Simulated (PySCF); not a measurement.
Gas-phase reaction: C₂F₄ + F → C₂F₅

Computed with PySCF and rigid-rotor harmonic-oscillator thermochemistry at 1 bar. † marks an energy on the PBE0/def2-TZVP geometry and frequencies; other levels use their own. 6-31G* has spherical d functions here. Open shells (unrestricted): F (multiplicity 2), C₂F₅ (multiplicity 2); the rest are closed-shell singlets. Spin-orbit splitting is ignored; it lowers the true energy and changes the entropy of F. C₂F₅: computed as isolated molecules; such fragments, hydroxides, amides, oligomers or adducts are transient or little studied in the gas.

PBE0/def2-QZVP† gives ΔH°(298 K) = -307 kJ.

Question: What do M06-2X/def2-TZVP†, PBE0/def2-TZVP, HF/6-31G* give?

Answer: M06-2X/def2-TZVP†: -310 kJ; PBE0/def2-TZVP: -309 kJ; HF/6-31G*: -256 kJ. For scale, ΔH°(298 K) is -307 kJ at this level, -308 kJ at ωB97M-V/def2-TZVP†, and runs from -390 to -240 kJ over the 18 levels computed.
